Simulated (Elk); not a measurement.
Elk run on Ti (P1, 3 atoms in the cell): self-consistent single point.

Level of theory: Elk with PBEsol, all-electron FP-LAPW, Elk's shipped species files, APW+lo basis with extra local orbitals.

The change in words: lattice scaled by 0.98. Reference geometry:
```xyz
3
Lattice="4.5674 0.0000 0.0000 -2.2837 3.9555 0.0000 0.0000 0.0000 2.8262" Properties=species:S:1:pos:R:3 pbc="T T T"
Ti    -0.0111     0.0333     0.0753
Ti    -0.0279     2.5777     1.3970
Ti     2.3227     1.3445     1.3539
```

Reference input (self-consistent single point, DFT, PBEsol, all-electron FP-LAPW, Elk's shipped species files, APW+lo basis with extra local orbitals): xctype = 22; rgkmax = 7.5; stype = 3; swidth = 0.00499791 Ha; ngridk = 5 5 7; gmaxvr = 16 1/bohr; nxlo = 2; lorbcnd = true; rmtscf = 0.94; lmaxi = 3. This run's input differs from it in these lines:

```diff
@@ -31,8 +31,8 @@
 scale
-  8.63107792
+  8.458456915
 
 avec
-    1.0000000000    0.0000000132    0.0000000000
-   -0.5000000114    0.8660253972    0.0000000000
-    0.0000000000    0.0000000000    0.6187894040
+    1.0000000000   -0.0000000371    0.0000000000
+   -0.4999999679    0.8660254223    0.0000000000
+    0.0000000000    0.0000000000    0.6187893189
```

Output, abridged:

```
│ Self-consistent loop started │
│ Loop number : 1 │
 total energy                :     -2556.35470540
│ Loop number : 2 │
 total energy                :     -2556.47115887
RMS change in Kohn-Sham potential (target) :   0.2434610518     (  0.1000000000E-05)
Absolute change in total energy (target)   :   0.1164534758     (  0.1000000000E-03)
│ Loop number : 3 │
 total energy                :     -2556.57981056
RMS change in Kohn-Sham potential (target) :   0.2436147703     (  0.1000000000E-05)
Absolute change in total energy (target)   :   0.1377650512     (  0.1000000000E-03)
│ Loop number : 4 │
   [... lines left out ...]
Absolute change in total energy (target)   :   0.3245042071E-03 (  0.1000000000E-03)
│ Loop number : 15 │
 total energy                :     -2558.69097048
RMS change in Kohn-Sham potential (target) :   0.5052411479E-05 (  0.1000000000E-05)
Absolute change in total energy (target)   :   0.8342587444E-04 (  0.1000000000E-03)
│ Loop number : 16 │
 total energy                :     -2558.69096013
RMS change in Kohn-Sham potential (target) :   0.5125573864E-06 (  0.1000000000E-05)
Absolute change in total energy (target)   :   0.1051005074E-04 (  0.1000000000E-03)
Convergence targets achieved

│ Loop number : 17 │

Energies :
 Fermi                       :     0.336546160706
 total energy                :     -2558.69095492

Density of states at Fermi energy :    87.16225662
 (states/Hartree/unit cell)

Estimated indirect band gap :   0.1626646782E-03
 from k-point      9 to k-point     36
Estimated direct band gap   :   0.3742564923E-02
 at k-point     38

Charges :
 core                        :    30.00000000
 valence                     :    36.00000000
 interstitial                :    5.550180847
 muffin-tins (core leakage)
  species :    1 (Ti)
   atom    1                 :    20.07171141     (  0.3004331006E-08)
   atom    2                 :    20.18915377     (  0.3029295925E-08)
   atom    3                 :    20.18895397     (  0.3001957793E-08)
 total in muffin-tins        :    60.44981915
 total calculated charge     :    66.01777123
 total charge                :    66.00000000
 error                       :   0.1777122971E-01

│ Self-consistent loop stopped │
```

The run converged in 17 iterations. The count includes the last loop, which Elk runs after its targets are met. Against the reference run the free energy rises by 5.8 meV/atom.

The starting cell comes from a database of computed structures (which also holds hypothetical and non-ambient phases and stackings), without a prior relaxation at this level. Its atoms were displaced at random from the sites of space group no. 191. For this run, on top of that: lattice scaled by 0.98. Spin polarisation is off. Values depend on the basis (sphere radii, cutoffs, local orbitals), which need not be converged. The log's line on a gap gives a spacing of levels on this mesh, which the program prints for metals too.

Cost on one core of a shared machine: roughly 4 min.
